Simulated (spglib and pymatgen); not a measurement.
Space group I4/mmm (No. 139); a = b = 4.0463 Å, c = 9.7019 Å, α = β = γ = 90.00°

```json
[
 {"atom": "Tb", "site": "2a", "symmetry": "4/mmm", "x": "0.0000", "y": "0.0000", "z": "0.0000"},
 {"atom": "Ni", "site": "4d", "symmetry": "-4m2", "x": "0.0000", "y": "0.5000", "z": "0.2500"},
 {"atom": "Ge", "site": "4e", "symmetry": "4mm", "x": "0.0000", "y": "0.0000", "z": "0.3704"}
]
```

Do the factor-group analysis of the Γ-point phonons.

Point group 4/mmm, 5 atoms in the primitive cell, 15 modes. Γ = A1g + B1g + 2Eg + 3A2u + 3Eu. Acoustic: A2u + Eu. IR active: 2A2u + 2Eu. Raman active: A1g + B1g + 2Eg. Silent: none. (Labels as in phonopy's character tables, standard setting.)

The structure is the DFT-relaxed one (GGA, GGA+U or r2SCAN) of Materials Project entry mp-3329. Worked out with spglib and pymatgen to 0.01 Å.
